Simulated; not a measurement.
Input (MP2/3-21G): The .json file is the Basis Set Exchange's 3-21G.

Input for the program:
```yaml
crystal:
  periodic: [false, false, false]
  atoms:
    - {symbol: O, position_ang: [-0.85177100, -0.26287000, -1.11410600]}
    - {symbol: O, position_ang: [-0.78317200, -0.24781200, 0.26779000]}
    - {symbol: N, position_ang: [0.38790200, 0.11808400, 0.85166700]}
    - {symbol: O, position_ang: [1.29552900, 0.40735900, 0.10110800]}
basis:
  gaussian:
    orbitals: 3-21G.json
total_charge: -1
magnetization: {spin_polarized: false}
correlation: {method: mp2, electrons: outside_noble_gas}
```

Output:

```
Functional definition: HF
integrals: 0.00 GiB planned
390 factors; integrals over basis functions are off by at most 1.1e-4 eV
mean field: 0.07 GiB planned
mean field evaluation 1: about -7538.2283 eV, gradient 4.8e1 eV
mean field evaluation 2: about -7538.2385 eV, gradient 4.8e1 eV
mean field evaluation 4: about -7543.4025 eV, gradient 4.9e0 eV
mean field evaluation 8: about -7543.5939 eV, gradient 6.6e-1 eV
mean field evaluation 16: about -7543.5994 eV, gradient 2.4e-6 eV
mean field -7543.59936369 eV, -277.2221633804 hartree, gradient 2.4e-6 eV, S^2 0.000000; 0 other end points of the search recorded, 0 dependent functions left out; unrestricted orbitals would lower it
4 core orbitals not correlated
reference -7543.59936369 eV, -277.2221633804 hartree; 12, 12 occupied and 20, 20 virtual orbitals, 390 factors
second order -13.19581801 eV of doubles, -0.00000000 eV of singles
Total energy: -7556.79518170 eV, -277.7071007478 hartree
```

The dipole moment of an ion depends on the origin.

The geometry given is a B3LYP-D3(BJ)/def2-TZVP minimum.
